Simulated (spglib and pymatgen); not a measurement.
Space group I4/mcm (No. 140); a = 7.8448 Å, b = 7.8448 Å, c = 11.6103 Å, α = 90.00°, β = 90.00°, γ = 90.00°

```tsv
atom	site	symmetry	x	y	z
Rb	8h	m.2m	0.1798	0.3202	0.0000
Rb	4a	422	0.0000	0.0000	0.2500
Zn	4b	-42m	0.0000	0.5000	0.2500
H	16l	..m	0.3800	0.1200	0.1659
H	4c	4/m..	0.0000	0.0000	0.0000
```

**Question.** Which lines does a powder of this crystal give with Cu Kα radiation (λ = 1.54184 Å)?

**Answer.** Simulated powder pattern, Cu Kα, λ = 1.54184 Å (kinematic, ideal powder, no thermal factors, no anomalous dispersion; the 30 strongest lines at most, above 1 %, up to 2θ = 90°):

| 2θ (°) | d (Å) | I/Imax (%) | hkl |
|---|---|---|---|
| 22.17 | 4.011 | 4.3 | (112) |
| 26.54 | 3.358 | 43 | (211) |
| 27.44 | 3.250 | 100 | (202) |
| 30.80 | 2.903 | 28 | (004) |
| 32.28 | 2.774 | 24 | (220) |
| 34.51 | 2.599 | 24 | (213) |
| 35.88 | 2.503 | 5.2 | (222) |
| 36.21 | 2.481 | 5.6 | (310) |
| 39.50 | 2.281 | 3.4 | (312) |
| 45.22 | 2.005 | 19 | (224) |
| 46.92 | 1.936 | 9.0 | (215) |
| 48.26 | 1.886 | 4.4 | (314) |
| 48.48 | 1.878 | 14 | (411) |
| 49.03 | 1.858 | 9.7 | (402) |
| 51.90 | 1.762 | 7.1 | (332) |
| 52.14 | 1.754 | 7.4 | (420) |
| 52.75 | 1.735 | 16 | (206) |
| 53.68 | 1.707 | 9.8 | (413) |
| 54.66 | 1.679 | 7.2 | (422) |
| 61.80 | 1.501 | 8.7 | (424) |
| 61.88 | 1.499 | 3.8 | (217) |
| 63.18 | 1.472 | 6.0 | (415) |
| 68.07 | 1.377 | 3.7 | (406) |
| 72.26 | 1.307 | 4.0 | (600) |
| 73.67 | 1.286 | 4.1 | (228) |
| 76.14 | 1.250 | 3.5 | (417) |
| 78.92 | 1.213 | 8.5 | (622) |
| 80.58 | 1.192 | 6.1 | (604) |
| 87.17 | 1.118 | 3.3 | (428) |
| 87.65 | 1.113 | 3.7 | (2 0 10) |

Structure: Materials Project mp-643651, relaxed with DFT. (spglib and pymatgen; tolerance 0.01 Å.)
